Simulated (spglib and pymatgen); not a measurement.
SmHg3: one structure

```cif
data_Hg6Sm2
_chemical_formula_sum 'Sm2 Hg6'
_space_group_name_H-M_alt 'P63/mmc'
_space_group_IT_number 194
_space_group_name_Hall '-P 6c 2c'
_cell_length_a 6.69798
_cell_length_b 6.69798
_cell_length_c 4.99614
_cell_angle_alpha 90.000
_cell_angle_beta 90.000
_cell_angle_gamma 120.000
loop_
_atom_site_label
_atom_site_type_symbol
_atom_site_symmetry_multiplicity
_atom_site_Wyckoff_symbol
_atom_site_fract_x
_atom_site_fract_y
_atom_site_fract_z
_atom_site_occupancy
Sm1 Sm 2 d 0.66667 0.33333 0.25000 1
Hg1 Hg 6 h 0.16363 0.32727 0.25000 1
```

Task: List the strongest reflections for Cu Kα radiation (λ = 1.54184 Å).

Result: Simulated powder pattern, Cu Kα, λ = 1.54184 Å (kinematic, ideal powder, no thermal factors, no anomalous dispersion; the 30 strongest lines at most, above 1 %, up to 2θ = 90°):

```csv
2θ (°),d (Å),I/Imax (%),hkl
15.27,5.801,1.3,(1 0 -1 0)
30.83,2.900,25,(2 0 -2 0)
35.80,2.508,100,(2 0 -2 1)
35.95,2.498,22,(0002)
48.07,1.893,15,(2 0 -2 2)
54.82,1.674,20,(2 2 -4 0)
64.23,1.450,3.1,(4 0 -4 0)
64.52,1.444,18,(2 0 -2 3)
67.22,1.393,16,(4 0 -4 1)
67.32,1.391,22,(2 2 -4 2)
75.86,1.254,3.9,(4 0 -4 2)
76.23,1.249,2.6,(0004)
84.45,1.147,3.0,(2 0 -2 4)
89.38,1.096,2.7,(4 2 -6 0)
89.64,1.094,8.1,(4 0 -4 3)
```

Structure: Materials Project mp-867879, relaxed with DFT. By spglib and pymatgen, symprec 0.01 Å.
